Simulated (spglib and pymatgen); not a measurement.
# TaAgS$_{3}$: one structure

The cell below is in an arbitrary setting: basis, origin, orientation and order of atoms are not standard.

```xyz
10
Lattice="2.4465 -7.8471 6.8919 -2.8432 -1.8336 -0.2437 -1.0620 -0.5225 -7.2831" Properties=species:S:1:pos:R:3 pbc="T T T"
Ag    -1.6493    -6.6561     1.0486
Ag    -1.9863    -2.0818    -5.8303
S     -0.9643    -0.8729    -3.2453
S     -0.9815    -3.8280    -4.4155
S     -1.9019    -2.8249    -1.2249
S     -0.3808    -5.1770    -1.2734
S     -0.0393    -6.3683     3.7042
S     -0.4986    -8.2424    -0.4415
Ta    -0.7638    -8.5304     4.8192
Ta    -2.4996    -4.8479    -2.6367
```

Q: Reduce this cell to its standard setting and name the space group.

A: Orthorhombic, point group mm2, Pearson symbol oS20; the primitive cell holds 10 atoms. Sites, in one of the equivalent choices of origin:

Space group Cmc2₁ (No. 36); a = 3.3919 Å, b = 14.3623 Å, c = 7.7856 Å, α = β = γ = 90.00°

```
atom  site  symmetry       x       y       z
----  ----  --------  ------  ------  ------
Ta      4a       m..  0.0000  0.7371  0.4893
Ag      4a       m..  0.0000  0.0030  0.7440
S       4a       m..  0.0000  0.3257  0.3094
S       4a       m..  0.0000  0.6746  0.1692
S       4a       m..  0.0000  0.1044  0.4891
```

Coordinates from mp-561242 of the Materials Project (computed, not measured). (spglib and pymatgen; tolerance 0.01 Å.)
